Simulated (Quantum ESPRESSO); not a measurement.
## A self-consistent single point of NbC (Fm-3m, 2 atoms in the cell) with Quantum ESPRESSO

Computed with PBE, GBRV 1.5 ultrasoft (PBE) pseudopotentials (plane waves; Quantum ESPRESSO).

The input file:

```fortran
&CONTROL
    calculation = 'scf',
    outdir = './out',
    pseudo_dir = './',
    tprnfor = .true.,
    tstress = .true.,
/
&SYSTEM
    ibrav = 2,
    celldm(1) = 8.414270132,
    nat = 2,
    ntyp = 2,
    ecutwfc = 40,
    ecutrho = 320,
    occupations = 'smearing',
    smearing = 'gaussian',
    degauss = 0.0073499,
/
&ELECTRONS
    conv_thr = 1.0d-10,
/
ATOMIC_SPECIES
Nb    92.9064  nb_pbe_v1.uspp.F.UPF
C     12.0110  c_pbe_v1.2.uspp.F.UPF
ATOMIC_POSITIONS {crystal}
Nb    0.000000000    0.000000000    0.000000000
C     0.500000000    0.500000000    0.500000000
K_POINTS {automatic}
10 10 10  0 0 0
```

Output (repeated stretches shortened):

```
     G-vector sticks info
     --------------------
     sticks:   dense  smooth     PW     G-vecs:    dense   smooth      PW
     Sum         769     379    121                14331     5029     941

     bravais-lattice index     =            2
     lattice parameter (alat)  =       8.4143  a.u.
     unit-cell volume          =     148.9325 (a.u.)^3
     number of atoms/cell      =            2
     number of atomic types    =            2
     number of electrons       =        17.00
     number of Kohn-Sham states=           13
     kinetic-energy cutoff     =      40.0000  Ry
     charge density cutoff     =     320.0000  Ry
     scf convergence threshold =      1.0E-10
     mixing beta               =       0.7000
     number of iterations used =            8  plain     mixing
     Exchange-correlation= SLA  PW   PBE  PBE
                           (   1   4   3   4   0   0   0)

     crystal axes: (cart. coord. in units of alat)
               a(1) = (  -0.500000   0.000000   0.500000 )
               a(2) = (   0.000000   0.500000   0.500000 )
               a(3) = (  -0.500000   0.500000   0.000000 )

     reciprocal axes: (cart. coord. in units 2 pi/alat)
               b(1) = ( -1.000000 -1.000000  1.000000 )
               b(2) = (  1.000000  1.000000  1.000000 )
               b(3) = ( -1.000000  1.000000 -1.000000 )

     ./nb_pbe_v1.uspp.F.UPF
     Pseudo is Ultrasoft + core correction, Zval = 13.0
     Using radial grid of  887 points,  6 beta functions with:
     Q(r) pseudized with  6 coefficients,  rinner =    1.000   1.000   1.000
                                                       1.000   1.000

     ./c_pbe_v1.2.uspp.F.UPF
     Pseudo is Ultrasoft + core correction, Zval =  4.0
     Using radial grid of  721 points,  4 beta functions with:
     Q(r) pseudized with  8 coefficients,  rinner =    1.100   1.100   1.100

     atomic species   valence    mass     pseudopotential
     Nb               13.00    92.90640     Nb( 1.00)
     C                 4.00    12.01100     C ( 1.00)

     48 Sym. Ops., with inversion, found

   Cartesian axes

     site n.     atom                  positions (alat units)
         1        Nb     tau(   1) = (   0.0000000   0.0000000   0.0000000  )
         2        C      tau(   2) = (  -0.5000000   0.5000000   0.5000000  )

     number of k points=    47  Gaussian smearing, width (Ry)=  0.0073
                       cart. coord. in units 2pi/alat
        k(    1) = (   0.0000000   0.0000000   0.0000000), wk =   0.0020000
        k(    2) = (  -0.1000000   0.1000000  -0.1000000), wk =   0.0160000
        k(    3) = (  -0.2000000   0.2000000  -0.2000000), wk =   0.0160000
   [... 44 lines left out ...]

     Dense  grid:    14331 G-vectors     FFT dimensions: (  36,  36,  36)

     Smooth grid:     5029 G-vectors     FFT dimensions: (  24,  24,  24)

     Initial potential from superposition of free atoms

     starting charge      16.9972, renormalised to      17.0000

     Self-consistent Calculation

     iteration #  1     ecut=    40.00 Ry     beta= 0.70
     Davidson diagonalization with overlap
     ethr =  1.00E-02,  avg # of iterations =  2.1

     total energy              =    -128.96028114 Ry
     estimated scf accuracy    <       1.05149095 Ry

     iteration #  2     ecut=    40.00 Ry     beta= 0.70
     Davidson diagonalization with overlap
     ethr =  6.19E-03,  avg # of iterations =  2.0

     total energy              =    -129.10684489 Ry
     estimated scf accuracy    <       2.23502636 Ry

     iteration #  3     ecut=    40.00 Ry     beta= 0.70
     Davidson diagonalization with overlap
     ethr =  6.19E-03,  avg # of iterations =  2.0

     total energy              =    -129.50437011 Ry
     estimated scf accuracy    <       0.01008829 Ry

   [... 7 blocks of this kind left out ...]

     iteration # 11     ecut=    40.00 Ry     beta= 0.70
     Davidson diagonalization with overlap
     ethr =  1.90E-11,  avg # of iterations =  1.9

     total energy              =    -129.50339065 Ry
     estimated scf accuracy    <          4.0E-09 Ry

     iteration # 12     ecut=    40.00 Ry     beta= 0.70
     Davidson diagonalization with overlap
     ethr =  1.90E-11,  avg # of iterations =  2.0

     End of self-consistent calculation

          k = 0.0000 0.0000 0.0000 (   609 PWs)   bands (ev):

   -36.5483 -12.2550 -12.2550 -12.2550   5.7124  17.8669  17.8669  17.8669
    18.9611  18.9611  18.9611  19.5587  19.5587

          k =-0.1000 0.1000-0.1000 (   624 PWs)   bands (ev):

   -36.5377 -12.3439 -12.2633 -12.2633   5.9676  16.8837  17.2465  17.2465
    18.3686  18.3686  19.4722  21.2783  21.2783

   [... 45 blocks of this kind left out ...]

     the Fermi energy is    19.1059 ev

!    total energy              =    -129.50339065 Ry
     estimated scf accuracy    <          6.2E-11 Ry
     smearing contrib. (-TS)   =      -0.00011418 Ry
     internal energy E=F+TS    =    -129.50327647 Ry

     The total energy is F=E-TS. E is the sum of the following terms:
     one-electron contribution =      -7.70321647 Ry
     hartree contribution      =      14.59127228 Ry
     xc contribution           =     -22.11740375 Ry
     ewald contribution        =    -114.27392853 Ry

     convergence has been achieved in  12 iterations

     Forces acting on atoms (cartesian axes, Ry/au):

     atom    1 type  1   force =     0.00000000    0.00000000    0.00000000
     atom    2 type  2   force =     0.00000000    0.00000000    0.00000000

     Total force =     0.000000     Total SCF correction =     0.000000

          total   stress  (Ry/bohr**3)                   (kbar)     P=       61.43
   0.00041759  -0.00000000   0.00000000           61.43       -0.00        0.00
  -0.00000000   0.00041759   0.00000000           -0.00       61.43        0.00
   0.00000000  -0.00000000   0.00041759            0.00       -0.00       61.43

   JOB DONE.
```

The run converged in 12 iterations.

The starting cell comes from a database of computed structures (which also holds hypothetical and non-ambient phases and stackings), without a prior relaxation at this level. Its lattice was rescaled by a random factor within 2.5 % of one. Spin polarisation is off. With a pressure of about 6 GPa the cell is away from its equilibrium volume at this level.
